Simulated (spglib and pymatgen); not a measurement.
```cif
data_Mn2O12Ru2Sr4
_chemical_formula_sum 'Sr4 Mn2 Ru2 O12'
_space_group_name_H-M_alt 'I4/m'
_space_group_IT_number 87
_space_group_name_Hall '-I 4'
_cell_length_a 5.48775
_cell_length_b 5.48775
_cell_length_c 8.39299
_cell_angle_alpha 90.000
_cell_angle_beta 90.000
_cell_angle_gamma 90.000
loop_
_atom_site_label
_atom_site_type_symbol
_atom_site_symmetry_multiplicity
_atom_site_Wyckoff_symbol
_atom_site_fract_x
_atom_site_fract_y
_atom_site_fract_z
_atom_site_occupancy
Sr1 Sr 4 d 0.00000 0.50000 0.25000 1
Mn1 Mn 2 a 0.00000 0.00000 0.00000 1
Ru1 Ru 2 b 0.00000 0.00000 0.50000 1
O1 O 8 h 0.29430 0.20119 0.00000 1
O2 O 4 e 0.00000 0.00000 0.26596 1
```

### Question
Treat the ions as point charges Sr +2, Mn +4, Ru +4, O -2: what are the Madelung potentials and the lattice sum per formula unit?

### Answer
Ewald energy -356.77 eV per Sr2MnRuO6 (-34423 kJ/mol). Potentials: Sr (4d) -19.87 V, Mn (2a) -43.38 V, Ru (2b) -45.19 V, O (8h) 23.66 V, O (4e) 22.62 V (zero of potential: the cell average). This is the point-charge term alone, without repulsion, polarisation or covalency.

Structure: Materials Project mp-1218769, relaxed with DFT. (spglib and pymatgen; tolerance 0.01 Å.)
